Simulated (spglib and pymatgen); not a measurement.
An unreduced description of a crystal follows.

```yaml
crystal:
  lattice:
    - [2.68741, 5.77812, -6.11015]
    - [5.61400, 11.55646, 7.01952]
    - [2.88288, -0.62653, 7.05362]
  atoms:
    - { symbol: Gd, position: [0.00756, 0.33805, 0.07644] }
    - { symbol: Gd, position: [0.86082, 0.05363, 0.92970] }
    - { symbol: Gd, position: [0.72314, 0.62247, 0.22318] }
    - { symbol: Gd, position: [0.00756, 0.62247, 0.79202] }
    - { symbol: Gd, position: [0.57640, 0.05363, 0.36086] }
    - { symbol: Gd, position: [0.57640, 0.33805, 0.07644] }
    - { symbol: Ni, position: [0.29198, 0.66897, 0.74552] }
    - { symbol: Ni, position: [0.63014, 0.66897, 0.74552] }
    - { symbol: Ni, position: [0.29198, 0.00713, 0.40736] }
    - { symbol: Ni, position: [0.95382, 0.00713, 0.40736] }
    - { symbol: Ni, position: [0.96106, 0.66897, 0.08368] }
    - { symbol: Ni, position: [0.28474, 0.00713, 0.06920] }
    - { symbol: Ni, position: [0.29922, 0.66897, 0.08368] }
    - { symbol: Ni, position: [0.62290, 0.33805, 0.73828] }
    - { symbol: Ni, position: [0.62290, 0.00713, 0.06920] }
    - { symbol: Ni, position: [0.96106, 0.33805, 0.41460] }
    - { symbol: Ni, position: [0.28474, 0.67621, 0.40012] }
    - { symbol: Ni, position: [0.29922, 0.99989, 0.75276] }
    - { symbol: Si, position: [0.79198, 0.83805, 0.07644] }
    - { symbol: Si, position: [0.29198, 0.83805, 0.07644] }
    - { symbol: Si, position: [0.79198, 0.33805, 0.57644] }
    - { symbol: Si, position: [0.29198, 0.33805, 0.57644] }
```

Task: Reduce this cell to its standard setting and name the space group.

Result: Cubic, point group m-3m, Pearson symbol cI44; the primitive cell holds 22 atoms. Sites, in one of the equivalent choices of origin:

Space group Im-3m (No. 229); a = 8.829 Å, b = 8.829 Å, c = 8.829 Å, α = 90.00°, β = 90.00°, γ = 90.00°

```json
[
 {"atom": "Gd", "site": "12e", "symmetry": "4m.m", "x": "0.0000", "y": "0.0000", "z": "0.2844"},
 {"atom": "Si", "site": "8c", "symmetry": ".-3m", "x": "0.2500", "y": "0.2500", "z": "0.2500"},
 {"atom": "Ni", "site": "24h", "symmetry": "m.m2", "x": "0.0000", "y": "0.3309", "z": "0.3309"}
]
```

Structure: Materials Project mp-1192140, relaxed with DFT. By spglib and pymatgen, symprec 0.01 Å.
